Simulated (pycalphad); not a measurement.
An equivalent pycalphad script:

```python
from pycalphad import Database, equilibrium, calculate, variables as v
import numpy as np
db = Database('COST507.tdb')
comps = ['CU', 'CR', 'VA']
phases = ['BCC_A2', 'FCC_A1', 'LIQUID']
eq = equilibrium(db, comps, phases, {v.X('CR'): 0.0067, v.T: np.arange(2250, 499, -40), v.P: 101325, v.N: 1}, output=['HM', 'SM'])
```

CALPHAD calculation (pycalphad, COST 507 light-alloy database (1999)), 1 atm. These are 1990s assessments: newer ones move some temperatures and phases. Amounts are mole fractions of atoms. Diffusion is slow at the low end, where real alloys seldom reach equilibrium.

Results at three of the temperatures:

```
T = 2250.00 K, P = 101325 Pa, N = 1 mol of atoms
G = -154146 J/mol, H = 71009 J/mol, S = 100.07 J/(mol K)  (SER reference)
chemical potentials (J/mol): Cu -153914, Cr -188573
phase             fraction      x(Cu)      x(Cr)
LIQUID              1.0000     0.9933     0.0067
```

```
T = 2010.00 K, P = 101325 Pa, N = 1 mol of atoms
G = -130548 J/mol, H = 63449 J/mol, S = 96.52 J/(mol K)  (SER reference)
chemical potentials (J/mol): Cu -130387, Cr -154469
phase             fraction      x(Cu)      x(Cr)
LIQUID              1.0000     0.9933     0.0067
```

```
T = 530.00 K, P = 101325 Pa, N = 1 mol of atoms
G = -19372 J/mol, H = 5914 J/mol, S = 47.71 J/(mol K)  (SER reference)
chemical potentials (J/mol): Cu -19406, Cr -14277
phase             fraction      x(Cu)      x(Cr)
FCC_A1              0.9933     1.0000    1.5e-08
BCC_A2              0.0067      1e-14     1.0000
```

Changes of the phase set, refined by bisection:

| T (K) | phases above | phases below |
|---|---|---|
| 1354.1 | liquid | fcc + liquid |
| 1349.9 | fcc + liquid | fcc |
| 1318.9 | fcc | bcc + fcc |

FCC_A1 is fcc; BCC_A2 is bcc.
